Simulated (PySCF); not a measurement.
Gas-phase reaction: 6 SiH2Cl + 2 HF ⇌ i-Si4H10 + 2 SiH2F + 3 Cl2

Method: PySCF energies plus ideal-gas RRHO corrections (1 bar). † marks an energy on the PBE0/def2-TZVP geometry and frequencies; other levels use their own. MP2 freezes the core. 6-31G* has spherical d functions here. Open shells (unrestricted): SiH2Cl (multiplicity 2), SiH2F (multiplicity 2); the rest are closed-shell singlets. B3LYP is the form with VWN-RPA correlation. SiH2Cl, SiH2F: computed as isolated molecules; such fragments, hydroxides, amides, oligomers or adducts are transient or little studied in the gas. MP2 isn't extrapolated to the basis-set limit.

| level | ΔH°(298 K), kJ |
|---|---|
| B3LYP/6-31G* | 118 |
| M06-2X/def2-TZVP† | ? |
| MP2/def2-SVP† | ? |
| PBE0/def2-SVP† | 202 |
| r2SCAN/def2-TZVP† | 202 |
| LDA/def2-TZVP† | ? |
| ωB97M-V/def2-TZVP† | 141 |

Question: What belongs in the gaps?

Answer: 
- M06-2X/def2-TZVP†, ΔH°(298 K), kJ: 193
- MP2/def2-SVP†, ΔH°(298 K), kJ: 256
- LDA/def2-TZVP†, ΔH°(298 K), kJ: 67
